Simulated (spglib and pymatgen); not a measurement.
A powder of TbMgTl is hexagonal.

Simulated powder pattern, Mo Kα, λ = 0.71073 Å (kinematic, ideal powder, no thermal factors, no anomalous dispersion; the 18 strongest lines at most, above 1 %, up to 2θ = 45°):

```tsv
2θ (°)	I/Imax (%)
10.79	23
10.83	37
12.52	15
13.96	46
15.31	100
16.58	11
17.62	25
18.79	28
18.82	24
20.73	15
21.77	18
24.35	16
25.89	20
28.14	18
28.91	21
29.47	17
34.07	12
43.83	13
```

### Question
Assign Miller indices and find the cell.

### Answer
Centring P, a = 7.529 Å, b = 7.529 Å, c = 4.640 Å, α = 90.00°, β = 90.00°, γ = 120.00°. Lines: 10.79° (1 0 -1 1), 10.83° (1 1 -2 0), 12.52° (2 0 -2 0), 13.96° (1 1 -2 1), 15.31° (2 0 -2 1), 16.58° (2 1 -3 0), 17.62° (0002), 18.79° (2 1 -3 1), 18.82° (3 0 -3 0), 20.73° (1 1 -2 2), 21.77° (2 2 -4 0), 24.35° (3 1 -4 1), 25.89° (3 0 -3 2), 28.14° (2 2 -4 2), 28.91° (3 2 -5 1), 29.47° (2 0 -2 3), 34.07° (4 1 -5 2), 43.83° (5 2 -7 2). The structure behind the pattern has space group P-62m (No. 189); the lines alone need not fix it.

The structure is the DFT-relaxed one (GGA, GGA+U or r2SCAN) of Materials Project entry mp-1206540. Analysis: spglib and pymatgen, 0.01 Å.
